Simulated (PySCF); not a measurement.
Gas-phase reaction: GeI₄ + 2 N + GeH₂ → 2 GeI₂ + N₂H₂

Computed with PySCF and rigid-rotor harmonic-oscillator thermochemistry at 1 bar. † marks an energy on the PBE0/def2-TZVP geometry and frequencies. Open shells (unrestricted): N (multiplicity 4); the rest are closed-shell singlets. I: scalar-relativistic def2 core potential, no spin-orbit coupling. Ge: all electrons, no relativistic terms. GeH₂: computed as isolated molecules; such fragments, hydroxides, amides, oligomers or adducts are transient or little studied in the gas.

PBE0/def2-QZVP† gives ΔH°(298 K) = -842 kJ.

What do HF/def2-TZVP†, BLYP/def2-TZVP†, ωB97X-V/def2-TZVP† give?

HF/def2-TZVP†: -293 kJ; BLYP/def2-TZVP†: -941 kJ; ωB97X-V/def2-TZVP†: -803 kJ. For scale, ΔH°(298 K) is -842 kJ at this level, -819 kJ at ωB97M-V/def2-TZVP†, and runs from -1617 to -293 kJ over the 17 levels computed.
